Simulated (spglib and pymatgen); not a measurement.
ScCoSi in Pnma

Space group Pnma (No. 62); a = 6.4286 Å, b = 3.9742 Å, c = 6.7816 Å, α = β = γ = 90.00°

| atom | site | symmetry | x | y | z |
|---|---|---|---|---|---|
| Sc | 4c | .m. | 0.0096 | 0.7500 | 0.3047 |
| Co | 4c | .m. | 0.1500 | 0.2500 | 0.0595 |
| Si | 4c | .m. | 0.2949 | 0.2500 | 0.3898 |

In the conventional cell, repeated periodically, the Co atom at (0.1500, 0.2500, 0.0595) of the first cell is replaced by Y; no atom relaxes.

Task: Which space group has the crystal after this change?

Result: Monoclinic, point group m (order 2, from 8), Pearson symbol mP12. Sites in one of the equivalent settings:

Space group Pm (No. 6); a = 6.4286 Å, b = 3.9742 Å, c = 6.7816 Å, α = β = γ = 90.00°

```tsv
atom	site	symmetry	x	y	z
Sc	1a	m	0.9904	0.0000	0.6953
Sc	1b	m	0.0096	0.5000	0.3047
Sc	1b	m	0.5096	0.5000	0.1953
Sc	1a	m	0.4904	0.0000	0.8047
Y	1a	m	0.1500	0.0000	0.0595
Co	1b	m	0.8500	0.5000	0.9405
Co	1b	m	0.3500	0.5000	0.5595
Co	1a	m	0.6500	0.0000	0.4405
Si	1a	m	0.2949	0.0000	0.3898
Si	1b	m	0.7051	0.5000	0.6102
Si	1b	m	0.2051	0.5000	0.8898
Si	1a	m	0.7949	0.0000	0.1102
```

The structure is the DFT-relaxed one (GGA, GGA+U or r2SCAN) of Materials Project entry mp-1103034. Analysis: spglib and pymatgen, 0.01 Å.
